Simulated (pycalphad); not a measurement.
CALPHAD calculation (pycalphad, COST 507 light-alloy database (1999)), 1 atm. The data set is of 1999 and partly superseded. The system is extrapolated from its subsystems; higher-order compounds may be missing. Kinetics are ignored, which matters at the lower temperatures.

Task: How does the equilibrium phase assembly of Ti-3.14Mn-1.42Fe (at.%) change on cooling from 1877 °C to 237 °C?

Result: 
```csv
T (°C),phases above,phases below
1602.5,liquid,bcc + liquid
1508.2,bcc + liquid,bcc
777.3,bcc,bcc + hcp
507.3,bcc + hcp,bcc + hcp + LAVES_C14
506.7,bcc + hcp + LAVES_C14,hcp + LAVES_C14
```
Changes were sought between steps of 40 K, so a narrower field can be missed.

Database names, with the compositions (at.%) that they take in these runs: LAVES_C14: Mn 41-45 Ti 35-39 Fe 20.
